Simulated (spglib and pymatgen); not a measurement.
**CsHoCoSe3 in Cmcm**

Space group Cmcm (No. 63); a = 4.1080 Å, b = 16.2571 Å, c = 10.8633 Å, α = β = γ = 90.00°

```csv
atom,site,symmetry,x,y,z
Cs,4c,m2m,0.0000,0.2596,0.2500
Ho,4a,2/m..,0.0000,0.0000,0.0000
Co,4c,m2m,0.0000,0.5338,0.2500
Se,4c,m2m,0.0000,0.0529,0.7500
Se,8f,m..,0.0000,0.6143,0.0652
```

Task: Expand the sites to the full conventional cell.

Result: 24 atoms, in fractional coordinates:

| atom | x | y | z |
|---|---|---|---|
| Cs | 0.0000 | 0.2596 | 0.2500 |
| Cs | 0.0000 | 0.7404 | 0.7500 |
| Cs | 0.5000 | 0.2404 | 0.7500 |
| Cs | 0.5000 | 0.7596 | 0.2500 |
| Ho | 0.0000 | 0.0000 | 0.0000 |
| Ho | 0.0000 | 0.0000 | 0.5000 |
| Ho | 0.5000 | 0.5000 | 0.0000 |
| Ho | 0.5000 | 0.5000 | 0.5000 |
| Co | 0.0000 | 0.4662 | 0.7500 |
| Co | 0.0000 | 0.5338 | 0.2500 |
| Co | 0.5000 | 0.0338 | 0.2500 |
| Co | 0.5000 | 0.9662 | 0.7500 |
| Se | 0.0000 | 0.0529 | 0.7500 |
| Se | 0.0000 | 0.9471 | 0.2500 |
| Se | 0.5000 | 0.4471 | 0.2500 |
| Se | 0.5000 | 0.5529 | 0.7500 |
| Se | 0.0000 | 0.3857 | 0.5652 |
| Se | 0.0000 | 0.3857 | 0.9348 |
| Se | 0.0000 | 0.6143 | 0.0652 |
| Se | 0.0000 | 0.6143 | 0.4348 |
| Se | 0.5000 | 0.1143 | 0.0652 |
| Se | 0.5000 | 0.1143 | 0.4348 |
| Se | 0.5000 | 0.8857 | 0.5652 |
| Se | 0.5000 | 0.8857 | 0.9348 |

Structure: Materials Project mp-13259, relaxed with DFT. By spglib and pymatgen, symprec 0.01 Å.
